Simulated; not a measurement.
## Several settings converged on the (001) slab of Al2Te5 (cut from a parent of space group no. 12; 7 atoms in the cell)

```xyz
7
Lattice="7.3122 0.0000 0.0000 -1.1880 3.9953 0.0000 0.0000 0.0000 20.5122" Properties=species:S:1:pos:R:3 pbc="T T T"
Al     4.5800     3.5361     7.0000
Al     3.2857     3.1512    13.5122
Te     5.7773     3.8921     9.2332
Te     2.0884     2.7952    11.2790
Te     4.5268     1.3460    10.2561
Te     2.0294     2.7777     7.0148
Te     5.8363     3.9097    13.4974
```

Base method: LDA (PW92), default PAW files made with PBE (plane waves).

Base settings: basis.ecutwfc = 420 eV; kpoints.mp_grid.grid = 4 4 1; hamiltonian.xc = lda; hamiltonian.pseudopotentials = {kind: paw} (the program's default PAW files); scf.occupations.method = fermi_dirac; scf.occupations.width = 0.02 eV.

The count of work is k-points × plane waves × bands × iterations; it is no time. Core times come from one kind of shared machine, to one figure; runs under 30 s give none.

**The vacuum**

The mesh stays at the base's, so the ladder's end is converged at best in this setting alone.

Only quantities that move along the ladder and can be compared are tabulated.

```tsv
vacuum between outermost atoms (Å)	free energy less the last step's (meV/atom)	largest difference of a force vector from the last step's (eV/Å)	count of work / last
3.0	-300.51	1.689	0.26
4.0	-71.75	0.526	0.29
5.0	-19.01	0.142	0.32
6.0	-5.73	0.038	0.34
7.0	-1.87	0.011	0.37
8.0	-0.62	0.003	0.40
10.0	-0.08	0.000	0.45
12.0	-0.01	0.000	0.51
14.0	0.00	0.000	0.56
17.0	0.00	0.000	0.64
20.0	0.00	0.000	0.73
25.0	0.00	0.000	0.86
30.0	0.00	0.000	1.0
```

Smallest vacuum between outermost atoms (Å) that holds the forces within 0.01 eV/Å of the last step, with all finer ones: 8.0, at 0.40 of the last step's count of work; the step before is off by 0.011 eV/Å.

Smallest vacuum between outermost atoms (Å) that holds the free energy within 1 meV/atom of the last step, with all finer ones: 8.0, at 0.40 of the last step's count of work; the step before is off by 1.9 meV/atom.

**The k-point mesh**

Only quantities that move along the ladder and can be compared are tabulated.

```csv
kpoints.mp_grid.grid,free energy less the last step's (meV/atom),largest difference of a force vector from the last step's (eV/Å),count of work / last,core time / last (rough)
2 2 1,79.31,0.541,0.037,–
3 3 1,-9.36,0.315,0.045,–
4 4 1,-13.91,0.117,0.058,–
5 5 1,-6.15,0.085,0.084,–
6 6 1,-0.11,0.075,0.13,–
7 7 1,0.76,0.057,0.13,–
8 8 1,1.59,0.070,0.17,–
10 10 1,0.86,0.005,0.26,0.3
11 11 1,0.47,0.011,0.30,0.3
13 13 1,-0.40,0.007,0.40,0.4
16 16 1,-0.20,0.021,0.60,0.6
18 18 1,0.13,0.014,0.75,0.7
21 21 1,0.00,0.000,1.0,1
```

Coarsest kpoints.mp_grid.grid that holds the forces within 0.01 eV/Å: not settled: the last two steps still differ by 0.014 eV/Å, over half the tolerance, so the ladder does not show it.

Coarsest kpoints.mp_grid.grid that holds the free energy within 1 meV/atom of the last step, with all finer ones: 10 10 1, at 0.26 of the last step's count of work and about 0.3 of the last step's time; the step before is off by 1.6 meV/atom.

**The plane-wave cutoff**

The mesh stays at the base's, so the ladder's end is converged at best in this setting alone.

Only quantities that move along the ladder and can be compared are tabulated.

```csv
basis.ecutwfc,free energy less the last step's (meV/atom),largest difference of a force vector from the last step's (eV/Å),count of work / last
210 eV,3484.00,0.082,0.14
250 eV,594.79,0.024,0.16
295 eV,60.74,0.025,0.21
355 eV,3.62,0.004,0.28
420 eV,1.26,0.001,0.35
505 eV,0.34,0.000,0.47
630 eV,0.12,0.000,0.65
840 eV,0.00,0.000,1.0
```

Coarsest basis.ecutwfc that holds the free energy within 5 meV/atom of the last step, with all finer ones: 355 eV, at 0.28 of the last step's count of work; the step before is off by 61 meV/atom.

Coarsest basis.ecutwfc that holds the forces within 0.01 eV/Å of the last step, with all finer ones: 355 eV, at 0.28 of the last step's count of work; the step before is off by 0.025 eV/Å.

On the base run: the starting cell comes from a database of computed structures (which also holds hypothetical and non-ambient phases and stackings), without a prior relaxation at this level. The slab is cut from that crystal, and its faces are unrelaxed. Its lattice was rescaled by up to half a per cent. Spin polarisation is off, though cut faces can carry moments; the slab shows no gap. In the base run, forces exceed 1 eV/Å. Without a gap this mesh is coarse (it stands for a supercell whose shortest in-plane vector is 17 Å).

Keys are those of the program.
